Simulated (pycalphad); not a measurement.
CALPHAD calculation (pycalphad, COST 507 light-alloy database (1999)), 1 atm. The database dates from 1999; later assessments differ in places, in temperatures and in the compounds included. Phase fractions are per mole of atoms.

### Question
Give the equilibrium state of Mg-95.1Zn (at.%) at 510 K.

### Answer
```
T = 510.00 K, P = 101325 Pa, N = 1 mol of atoms
G = -24193 J/mol, H = 3784 J/mol, S = 54.86 J/(mol K)  (SER reference)
chemical potentials (J/mol): Mg -50445, Zn -22841
phase             fraction      x(Mg)      x(Zn)
HCP_ZN              0.6837   0.000486     0.9995
MG2ZN11             0.3163     0.1538     0.8462
```

Database names, with the compositions (at.%) that they take in these runs: MG2ZN11: Zn 85 Mg 15. HCP_ZN is hcp (Zn).
